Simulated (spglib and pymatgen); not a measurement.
Simulated powder pattern, Cu Kα, λ = 1.54184 Å (kinematic, ideal powder, no thermal factors, no anomalous dispersion; the 14 strongest lines at most, above 1 %, up to 2θ = 90°):

| 2θ (°) | I/Imax (%) |
|---|---|
| 24.82 | 47 |
| 32.69 | 7.8 |
| 36.62 | 61 |
| 37.83 | 16 |
| 37.90 | 100 |
| 46.91 | 42 |
| 53.67 | 16 |
| 53.78 | 12 |
| 60.94 | 27 |
| 61.77 | 15 |
| 68.36 | 20 |
| 68.51 | 13 |
| 74.00 | 12 |
| 81.06 | 20 |

Which structure gives this pattern?
A) Sm(CoB)2, I4/mmm (No. 139), a = b = 3.5553 Å, c = 9.7121 Å, α = β = γ = 90.00°
B) Sm(CoSi)2, I4/mmm (No. 139), a = b = 3.8931 Å, c = 9.8465 Å, α = β = γ = 90.00°
C) Sm(PRu)2, I4/mmm (No. 139), a = b = 4.0510 Å, c = 9.7548 Å, α = β = γ = 90.00°
D) Sm(CoP)2, I4/mmm (No. 139), a = b = 3.8738 Å, c = 9.5129 Å, α = β = γ = 90.00°

D, Sm(CoP)2, I4/mmm (No. 139), a = b = 3.8738 Å, c = 9.5129 Å, α = β = γ = 90.00°

Other candidates: Sm(CoSi)2, DFT-relaxed, Materials Project mp-15968; Sm(PRu)2, DFT-relaxed, Materials Project mp-12059; Sm(CoB)2, DFT-relaxed, Materials Project mp-4073.

Structure: Materials Project mp-573563, relaxed with DFT. Analysis: spglib and pymatgen, 0.01 Å.
